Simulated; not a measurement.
# Lattice dynamics of Ga2Ag (built on the sites of a database entry of Al2Cu), part 3 of 3

How does Ga2Ag (built on the sites of a database entry of Al2Cu) vibrate, and is this structure a minimum?

DFT PBEsol, scalar-relativistic, plane waves, PAW.

So far. Step 3 (Relaxing to small forces for the phonons): The forces vanish by symmetry and the pressure is 0.009 GPa, within the tolerances set. The cell now holds 18.98 Å³/atom. Step 4 (Zone-centre response): Before it was imposed, the acoustic sum rule was missed by 8.0e-5 eV/Å². Small misses are needed for a sound result but don't prove that mesh and cutoff are converged. The lowest optical mode is real, 76.3 cm⁻¹. The relaxed cell has a = 3.747, c = 4.055 Å (conventional setting).

The structure was built from a prototype and need not be the compound's stable phase.

**5. Phonons on a q mesh**

Stability and thermal properties need the whole zone. Linear response on a 2×2×2 q mesh gives force constants as far as a supercell of that size would.

File input.yaml:

```yaml
crystal:
  lattice:
    - [3.7472114224, 0.0, 0.0]
    - [0.0, 3.7472114224, 0.0]
    - [0.0, 0.0, 4.0549705113]
  atoms:
    - { symbol: Ga, position: [0.5, 0.0, 0.5] }
    - { symbol: Ga, position: [0.0, 0.5, 0.5] }
    - { symbol: Ag, position: [0.0, 0.0, 0.0] }
kpoints:
  mp_grid: { grid: [12, 12, 16] }
hamiltonian:
  xc: pbesol
scf:
  occupations: { method: methfessel_paxton, width: 0.2 }
output:
  eigenvalues: true
phonons:
  method: dfpt
  qmesh: [2, 2, 2]
  temperatures: { t_max: 1000, t_step: 50 }
  qpath:
    path:
      - [[0.0, 0.0, 0.0], [0.0, 0.5, 0.0], [0.5, 0.5, 0.0], [0.0, 0.0, 0.0], [0.0, 0.0, 0.5], [0.0, 0.5, 0.5], [0.5, 0.5, 0.5], [0.0, 0.0, 0.5]]
      - [[0.0, 0.5, 0.0], [0.0, 0.5, 0.5]]
      - [[0.5, 0.5, 0.0], [0.5, 0.5, 0.5]]
    npoints: 10
```

Launch:

```sh
> dft run input.yaml --threads 8 --pin off --max-ram 14336MiB --backend cpu --events-out ev --progress --plain --runs-dir out
```

Numbers of over 12 decimals in the logs are rounded to 6 here.

Log:

```text
[...]
Crystal: 3 atoms, lattice volume = 56.938 Å³
Basis set: ecut = 420 eV, 1101 PW (Γ), exchange–correlation on 54×54×60 points (8 copies of the dense FFT grid, shifted against one another)
Bands: 27, of which v1, the nominal top of the filled ones, is band 23 counted from 1 (22 counted from 0)
Symmetry: 16 space group operations
k-points: 252 of 2304
[...]
SCF iter   1: F=—  HF=-15008.280640 eV  |F-HF|=—  |Δ(HF+E_count)|=         —  Δρ=5.87e-3  dr2=1.92e-2  ethr=1.77e-3  ⟨swp⟩=4.5  Hψ=23765  notcnv=0
[...]
SCF iter   8: F=-15008.275818 eV  HF=-15008.275818 eV  |F-HF|=0.00e0  |Δ(HF+E_count)|=  5.09e-11  S|Δr|=    0.00e0  Δρ=2.39e-8  dr2=3.20e-13  ethr=1.00e-12  ⟨swp⟩=6.5  Hψ=32103  notcnv=0
SCF 1 converged in 8 iterations: F = -15008.275818 eV  dr2 = 3.20e-13
[...]
phonons: the bands overlap, so this run is a metal and interpolates without the dipole-dipole term. If the crystal is really an insulator or semiconductor, its LO-TO splitting is missing
NSCF: frozen V_eff on 252 k-points
[...]
DFPT response loops at q = (0, 0, 0) (fractional): preconditioner auto → Kerker (q_TF=auto, 2.623 Å⁻¹) (partly filled bands, converged f_vac=0.037); β = 1.00, the filter's whole step (`scf.mixing.beta` (0.50) is not read by the response loops under this deck's `scf.mixing.preconditioner`; to damp them name `kerker` or `kerker_dos`, under which they read `scf.mixing.beta`, and type it under 1.00, their step now; both keys bind the ground state too); Broyden in place of MSR1
[...]
SCF converged after 8 iterations
[...]
Free energy (F): -15008.275818 eV
[...]
Internal energy: -15008.278035 eV  (E = F + TS)
E sigma→0 (E₀):  -15008.276372 eV
Entropy (-TS):   0.002217 eV (0.739 meV/atom)
Fermi energy:    11.227465 eV
[...]
--- Band table (eV; the first three rows and the last of 252) ---
  k-point 0: bands = [... 19 lower, 6.7668, 10.3687, 10.9659, 10.9659, 12.7559, 13.4756, 16.8128, 18.3384]
  k-point 1: bands = [... 19 lower, 6.7668, 10.0306, 11.0292, 11.0292, 12.7404, 13.8577, 16.8455, 18.2830]
  k-point 2: bands = [... 19 lower, 6.7668, 9.3065, 11.2110, 11.2110, 12.6957, 14.6856, 16.9732, 18.1353]
  k-point 251: bands = [... 19 lower, 7.2461, 8.5006, 9.4229, 9.4229, 10.5268, 10.5268, 12.0619, 15.8237]
--- Phonons (Γ-DFPT): 5 representative perturbations + reference (Σ response iterations 15) ---
  ASR residual: 7.681e-5 → 0.000e0 eV/Å²; symmetrization residual: 1.657e-5 eV/Å²
  ASR residual per site (eV/Å²): 1.29e-5 1.29e-5 7.68e-5
  Γ frequencies (cm⁻¹): 0.00 0.00 0.00 76.26 76.26 77.34 163.79 195.58 195.58
--- Phonons (arbitrary-q DFPT): 6 irreducible q on the 2×2×2 mesh ---
  q = [0.0000, 0.0000, 0.0000] (star 1, of the zone-centre solve; hermiticity 5.07e-6, symmetrization 5.75e-12): -0.00 0.00 0.00 76.26 76.26 77.34 163.79 195.58 195.58
  q = [0.0000, 0.0000, -0.5000] (star 1, 5 solved perturbations in 2016 linear systems a pass and spin channel, the states on 441 of 2304 k-point pairs; hermiticity 5.10e-7, symmetrization 1.11e-11): 53.47 53.47 70.07 70.07 71.83 126.40 127.87 182.86 182.86
  q = [0.0000, -0.5000, 0.0000] (star 2, 9 solved perturbations on 441 of 2304 k-point pairs; hermiticity 5.86e-6, symmetrization 1.26e-13): 50.44 50.59 51.39 87.16 106.50 110.13 146.22 155.18 157.10
[...]
sum rule: each row above includes the acoustic sum rule's correction from the zone centre's row sums; it moved no ω² by more than (0.44 cm⁻¹)²
  mesh force constants: q→R imaginary residual 1.82e-17; ASR residual 7.681e-5 → 0.000e0 eV/Å²; symmetrization residual 7.105e-15 eV/Å²
  interpolated dispersion: 93 rows × 9 modes
  density of states and harmonic sums: on the 18×18×16 q-mesh, interpolated from the force constants of a 2×2×2 supercell (no non-analytic term)
  largest difference from the sums on the solved wave vectors: F 1.99e-1 eV, S 2.44e-4 and C_V 5.14e-5 eV/K
  zero-point energy: 0.055510 eV/cell   skipped modes (ω ≤ 0): 317, of them read as no rigid motion or as one in doubt: 314 (5.949e-1 modes/cell left out, lowest -47.60 cm⁻¹)   left out of the sums: 6.62e-2 of the cell's modes: C_V's classical limit lies that fraction below 3 k_B per atom; for a crystal, a wire or a layer, F and S can be off by more, and a phonons.interpolated_qmesh denser along its periods is the remedy for the sampling
```

Elapsed: 3.5 min, on 8 threads of Intel Xeon Platinum 8488C (Sapphire Rapids), shared host; peak memory 2.1 GiB; 26 min of CPU time.

This step gave:

```yaml
sum_rule_residual_before_enforcement: 7.68e-5 eV/Å²
lowest_frequency_on_the_path: -47.60 cm⁻¹
highest_frequency_on_the_path_or_at_a_solved_wavevector: 238.8 cm⁻¹
lowest_mode_on_the_q_mesh_acoustic_modes_at_gamma_apart: -47.6 cm⁻¹
```

Frequencies (cm⁻¹) solved at each irreducible wavevector; negative means imaginary. Frequencies by wavevector, by row:

| q in reciprocal lattice units | star | mode 1 | mode 2 | mode 3 | mode 4 | mode 5 | mode 6 | mode 7 | mode 8 | mode 9 |
| --- | --- | --- | --- | --- | --- | --- | --- | --- | --- | --- |
| 0 0 0 | 1 | 0 | 0 | 0 | 76.3 | 76.3 | 77.3 | 163.8 | 195.6 | 195.6 |
| 0 0 -0.5 | 1 | 53.5 | 53.5 | 70.1 | 70.1 | 71.8 | 126.4 | 127.9 | 182.9 | 182.9 |
| 0 -0.5 0 | 2 | 50.4 | 50.6 | 51.4 | 87.2 | 106.5 | 110.1 | 146.2 | 155.2 | 157.1 |
| 0 -0.5 -0.5 | 2 | -47.6 | 59 | 90 | 106.9 | 109 | 114.3 | 126.2 | 142.6 | 184.9 |
| -0.5 -0.5 0 | 1 | -36 | 60.6 | 60.6 | 84 | 84 | 94.9 | 119.2 | 186.1 | 225.7 |
| -0.5 -0.5 -0.5 | 1 | -39.4 | -39.4 | -33.6 | 96.7 | 97.9 | 122.5 | 122.5 | 186.5 | 238.8 |

Interpolated from a 2×2×2 q mesh, rough between the solved points. Phonon branches along the path, in cm⁻¹:

| point | branch 1 | branch 2 | branch 3 | branch 4 | branch 5 | branch 6 | branch 7 | branch 8 | branch 9 |
| --- | --- | --- | --- | --- | --- | --- | --- | --- | --- |
| Γ | 0 | 0 | 0 | 76 | 76 | 77 | 164 | 196 | 196 |
| halfway | 35 | 37 | 51 | 79 | 82 | 85 | 156 | 180 | 181 |
| X | 50 | 51 | 51 | 87 | 106 | 110 | 146 | 155 | 157 |
| halfway | 27 | 52 | 63 | 65 | 86 | 114 | 136 | 164 | 204 |
| M | -36 | 61 | 61 | 84 | 84 | 95 | 119 | 186 | 226 |
| halfway | -18 | 51 | 54 | 58 | 83 | 136 | 144 | 147 | 201 |
| Γ | 0 | 0 | 0 | 76 | 76 | 77 | 164 | 196 | 196 |
| halfway | 36 | 36 | 73 | 74 | 74 | 75 | 156 | 190 | 190 |
| Z | 54 | 54 | 70 | 70 | 72 | 126 | 128 | 183 | 183 |
| halfway | 11 | 65 | 72 | 76 | 98 | 122 | 128 | 168 | 184 |
| R | -48 | 59 | 90 | 107 | 109 | 114 | 126 | 143 | 185 |
| halfway | -44 | 29 | 43 | 94 | 113 | 116 | 124 | 165 | 218 |
| A | -39 | -39 | -34 | 97 | 98 | 122 | 122 | 186 | 239 |
| halfway | -17 | 30 | 38 | 98 | 110 | 126 | 136 | 146 | 207 |
| Z | 54 | 54 | 70 | 70 | 72 | 126 | 128 | 183 | 183 |
| jump to X | 50 | 51 | 51 | 87 | 106 | 110 | 146 | 155 | 157 |
| halfway | -25 | 54 | 70 | 107 | 107 | 117 | 126 | 149 | 176 |
| R | -48 | 59 | 90 | 107 | 109 | 114 | 126 | 143 | 185 |
| jump to M | -36 | 61 | 61 | 84 | 84 | 95 | 119 | 186 | 226 |
| halfway | -35 | 9 | 9 | 96 | 108 | 110 | 110 | 186 | 233 |
| A | -39 | -39 | -34 | 97 | 98 | 122 | 122 | 186 | 239 |

The phonon branches as a text plot (rows in cm⁻¹):

```
    233 |                                   ****            *****
    221 |          ****                    *    **
    209 |        **    *                  *       *
    197 |*              *******          *         *
    185 | **    *  ***     *   **********    ***    **    *******
    173 |   *     *   **  *         **     **   *   *   **
    161 |*** *** *       *******      *   *      * *  **
    149 |   *****       **      *      *          *   *****
    137 |       ***    **        *      **        *    *   *
    125 |      **  * **           ********************  ****    *
    114 |     *  ** *  * *       *    ******    ***   **********
    102 |    ***   * **   *     *    ****  *********  ****** ****
     90 |   ************   *        * ******       ** **  ****
     78 |****   *  * ** ************ **              *   *
     66 |        *******  **     ******             **  *
     54 |   ******** ******      ***   ****        **********
     42 |  **   *        * *  * *         *       **  **
     30 | **     *        *    *    *      *      *          *
     18 |**                ****                  *
      6 |*                  **       *     *    *       *     *
     -6 |         *         *               *
    -18 |              *****                   ** *
    -30 |          * **                     ******       *   ****
    -42 |           *                 **********          ***   *
         Γ    X     M       Γ     Z     R    A       Z|X  R|M   A
```

Tetrahedra on a 18×18×16 mesh, mean over bins of 5 cm-1. Interpolated from a 2×2×2 q mesh, rough between the solved points. Phonon density of states against wavenumber; read off at these points:

wavenumber (cm⁻¹), phonon density of states (1/cm⁻¹/cell) and a bar:
```
      -48     0.0018 
      -38     0.0162 ######
      -32     0.0199 #######
      -22     0.0149 #####
      -18     0.0111 ####
       -8     0.0091 ###
       -2     0.0094 ###
        8     0.0117 ####
       12     0.0145 #####
       22     0.0279 ###########
       28     0.0328 #############
       38     0.0439 #################
       42     0.0480 ###################
       48     0.0592 #######################
       52     0.0589 #######################
       62     0.0365 ##############
       68     0.0286 ###########
       78     0.0417 ################
       82     0.0553 ######################
       92     0.0647 #########################
       98     0.0685 ###########################
      108     0.0442 #################
      112     0.0474 ##################
      122     0.0763 ##############################
      128     0.0542 #####################
      138     0.0345 #############
      148     0.0528 #####################
      152     0.0404 ################
      162     0.0244 #########
      168     0.0210 ########
      178     0.0243 #########
      182     0.0335 #############
      188     0.0401 ###############
      192     0.0371 ##############
      198     0.0237 #########
      208     0.0144 #####
      212     0.0126 ####
      222     0.0103 ####
      228     0.0075 ##
      238     0.0014
```

The partial phonon density of states has structure finer than the step of the table below, so its rows give means over 10 cm⁻¹, whole bins alone (the curve runs from -56.8 to 255 cm⁻¹). Peaks (cm⁻¹: height): Ag -31.3: 0.00939, 51.0: 0.0373, 96.1: 0.0266, 123.6: 0.0219; Ga -31.3: 0.0120, 55.0: 0.0256, 88.3: 0.0474, 123.6: 0.0524, 186.3: 0.0373.

Phonopy on the run's constants, 15x15x15 mesh, Gaussian sigma 2.2 cm-1. Interpolated from a 2×2×2 q mesh, rough between the solved points. Partial phonon density of states against wavenumber; means over each step; values in 1/cm⁻¹/cell:

| wavenumber (cm⁻¹) | Ag | Ga |
| --- | --- | --- |
| -50 | 9.7e-4 | 6.2e-4 |
| -40 | 0.00747 | 0.00568 |
| -30 | 0.00851 | 0.0105 |
| -20 | 0.00547 | 0.00900 |
| -10 | 0.00458 | 0.00573 |
| 0 | 0.00187 | 0.00253 |
| 10 | 0.00531 | 0.00892 |
| 20 | 0.0103 | 0.0124 |
| 30 | 0.0199 | 0.0193 |
| 40 | 0.0252 | 0.0209 |
| 50 | 0.0348 | 0.0226 |
| 60 | 0.0236 | 0.0205 |
| 70 | 0.0139 | 0.0202 |
| 80 | 0.0150 | 0.0335 |
| 90 | 0.0199 | 0.0446 |
| 100 | 0.0193 | 0.0366 |
| 110 | 0.0123 | 0.0347 |
| 120 | 0.0187 | 0.0436 |
| 130 | 0.0135 | 0.0359 |
| 140 | 0.0115 | 0.0290 |
| 150 | 0.0112 | 0.0307 |
| 160 | 0.00479 | 0.0232 |
| 170 | 9.2e-4 | 0.0211 |
| 180 | 0.00205 | 0.0276 |
| 190 | 0.00336 | 0.0329 |
| 200 | 0.00217 | 0.0195 |
| 210 | 0.00144 | 0.0123 |
| 220 | 0.00106 | 0.00961 |
| 230 | 7.3e-4 | 0.00547 |
| 240 | 1.4e-4 | 8.7e-4 |
| 250 | 0 | 3.0e-7 |

Symmetry leaves 6 wavevectors to solve. The lowest mode among them, the acoustic zeros apart, lies at q = (0, -0.5, -0.5) and is imaginary, 47.6i cm⁻¹, so the energy falls along it.

**6. Another isotope, element Ag, natural mass 107.868 amu**

An isotope changes the mass and not the force constants, so no new electronic calculation is needed; the shifts show which modes move this element.

The same force constants with the mass of Ag changed from 107.868 to 108.905 u (phonopy, no LO-TO term). Both lists are sorted by frequency; levels can cross, so a row need not hold one and the same mode. Modes under 3 cm⁻¹ are left out. Isotope shifts, by row:

| q | rank | natural mass (cm⁻¹) | changed mass (cm⁻¹) |
| --- | --- | --- | --- |
| 0 0 0 | 4 | 76.26 | 76.07 |
| 0 0 0 | 5 | 76.26 | 76.07 |
| 0 0 0 | 6 | 77.34 | 77.34 |
| 0 0 0 | 7 | 163.8 | 163.3 |
| 0 0 0 | 8 | 195.6 | 195.5 |
| 0 0 0 | 9 | 195.6 | 195.5 |
| 0 0 -0.5 | 1 | 53.47 | 53.47 |
| 0 0 -0.5 | 2 | 53.47 | 53.47 |
| 0 0 -0.5 | 3 | 70.07 | 69.73 |
| 0 0 -0.5 | 4 | 70.07 | 69.73 |
| 0 0 -0.5 | 5 | 71.83 | 71.83 |
| 0 0 -0.5 | 6 | 126.4 | 125.8 |
| 0 0 -0.5 | 7 | 127.9 | 127.9 |
| 0 0 -0.5 | 8 | 182.9 | 182.9 |
| 0 0 -0.5 | 9 | 182.9 | 182.9 |
| 0 -0.5 0 | 1 | 50.44 | 50.23 |
| 0 -0.5 0 | 2 | 50.59 | 50.37 |
| 0 -0.5 0 | 3 | 51.39 | 51.3 |
| 0 -0.5 0 | 4 | 87.16 | 87.16 |
| 0 -0.5 0 | 5 | 106.5 | 106.5 |
| 0 -0.5 0 | 6 | 110.1 | 110.1 |
| 0 -0.5 0 | 7 | 146.2 | 145.8 |
| 0 -0.5 0 | 8 | 155.2 | 155.1 |
| 0 -0.5 0 | 9 | 157.1 | 157.1 |
| 0 -0.5 -0.5 | 1 | -47.6 | -47.46 |
| 0 -0.5 -0.5 | 2 | 59.03 | 58.75 |
| 0 -0.5 -0.5 | 3 | 90 | 89.7 |
| 0 -0.5 -0.5 | 4 | 106.9 | 106.9 |
| 0 -0.5 -0.5 | 5 | 109 | 109 |
| 0 -0.5 -0.5 | 6 | 114.3 | 114.3 |
| 0 -0.5 -0.5 | 7 | 126.2 | 126 |
| 0 -0.5 -0.5 | 8 | 142.6 | 142.6 |
| 0 -0.5 -0.5 | 9 | 184.9 | 184.6 |

A mode of this element alone would shift by -0.48 %. The highest zone-centre frequency without the field goes from 195.6 to 195.5 cm⁻¹ (-0.0 %). The product of the frequency ratios over all optical modes at Γ is 0.992; the product rule, (m/m′)^(3k/2) (M′/M)^(3/2) with k = 1 such atoms and M the mass of the cell, gives 0.992.

**7. Isotope substitution, element Ga, natural mass 69.723 amu**

The same for Ga, from 69.72 to 70.92 u.

The same force constants with the mass of Ga changed from 69.723 to 70.925 u (phonopy, no LO-TO term). Both lists are sorted by frequency; levels can cross, so a row need not hold one and the same mode. Modes under 3 cm⁻¹ are left out. Isotope shifts, by row:

| q | rank | natural mass (cm⁻¹) | changed mass (cm⁻¹) |
| --- | --- | --- | --- |
| 0 0 0 | 4 | 76.26 | 75.95 |
| 0 0 0 | 5 | 76.26 | 75.95 |
| 0 0 0 | 6 | 77.34 | 76.68 |
| 0 0 0 | 7 | 163.8 | 163.2 |
| 0 0 0 | 8 | 195.6 | 194 |
| 0 0 0 | 9 | 195.6 | 194 |
| 0 0 -0.5 | 1 | 53.47 | 53.01 |
| 0 0 -0.5 | 2 | 53.47 | 53.01 |
| 0 0 -0.5 | 3 | 70.07 | 70.07 |
| 0 0 -0.5 | 4 | 70.07 | 70.07 |
| 0 0 -0.5 | 5 | 71.83 | 71.22 |
| 0 0 -0.5 | 6 | 126.4 | 126.4 |
| 0 0 -0.5 | 7 | 127.9 | 126.8 |
| 0 0 -0.5 | 8 | 182.9 | 181.3 |
| 0 0 -0.5 | 9 | 182.9 | 181.3 |
| 0 -0.5 0 | 1 | 50.44 | 50.39 |
| 0 -0.5 0 | 2 | 50.59 | 50.56 |
| 0 -0.5 0 | 3 | 51.39 | 51.12 |
| 0 -0.5 0 | 4 | 87.16 | 86.42 |
| 0 -0.5 0 | 5 | 106.5 | 105.6 |
| 0 -0.5 0 | 6 | 110.1 | 109.3 |
| 0 -0.5 0 | 7 | 146.2 | 145.8 |
| 0 -0.5 0 | 8 | 155.2 | 154 |
| 0 -0.5 0 | 9 | 157.1 | 155.8 |
| 0 -0.5 -0.5 | 1 | -47.6 | -47.44 |
| 0 -0.5 -0.5 | 2 | 59.03 | 59.03 |
| 0 -0.5 -0.5 | 3 | 90 | 89.76 |
| 0 -0.5 -0.5 | 4 | 106.9 | 106 |
| 0 -0.5 -0.5 | 5 | 109 | 108.1 |
| 0 -0.5 -0.5 | 6 | 114.3 | 113.3 |
| 0 -0.5 -0.5 | 7 | 126.2 | 125.6 |
| 0 -0.5 -0.5 | 8 | 142.6 | 141.4 |
| 0 -0.5 -0.5 | 9 | 184.9 | 183.8 |

A mode of this element alone would shift by -0.85 %. The highest zone-centre frequency without the field goes from 195.6 to 194.0 cm⁻¹ (-0.8 %). The product of the frequency ratios over all optical modes at Γ is 0.964; the product rule, (m/m′)^(3k/2) (M′/M)^(3/2) with k = 2 such atoms and M the mass of the cell, gives 0.964.

**8. Summary of results**

| Item | Value |
| --- | --- |
| space group after relaxation (within 0.01 Å) | P4/mmm |
| volume per atom | 19.0 Å³ |
| electronic character | no gap on this mesh |
| highest optical mode at the zone centre (no LO-TO term) | 196 cm⁻¹ |
| lowest optical zone-centre mode | 76.3 cm⁻¹ |
| lowest mode on the q mesh (acoustic modes at Γ apart) | -47.6 cm⁻¹ |
| highest frequency on the path or at a solved wavevector | 239 cm⁻¹ |
| imaginary modes on the 2×2×2 q mesh | yes |

Modes are clearly imaginary (beyond 10i cm⁻¹) at 3 of the 6 irreducible wavevectors, most at q = (0, -0.5, -0.5) (47.6i cm⁻¹), so this structure is not a minimum of the energy. The optical modes at Γ span 76 to 196 cm⁻¹. The highest mode in this list at Γ, 195.6 cm⁻¹, is mostly motion of Ga (95 % of the kinetic energy). The q mesh stands for a supercell only 7.5 Å across, so branches between the solved wavevectors are rough. With no gap, or one that is small against the smearing, the frequencies hang on the k mesh and the smearing, most of all near Kohn anomalies. The phonon runs are without spin polarisation, although the cell has an odd electron count. The starting cell was built on a prototype and not taken from a measurement, so the phase need not exist. These are harmonic frequencies at zero temperature: anharmonic shifts, linewidths and thermal expansion are left out.

[Logs are printed without paths, hosts, clocks, repeated set-up lines and the standing remarks that a program may print on its own settings, such as how far it seeks lower states.]

[Hosts, paths, dates, database ids (printed as entryN), source tags and the programs' standing remarks are cut or masked in the printed files.]
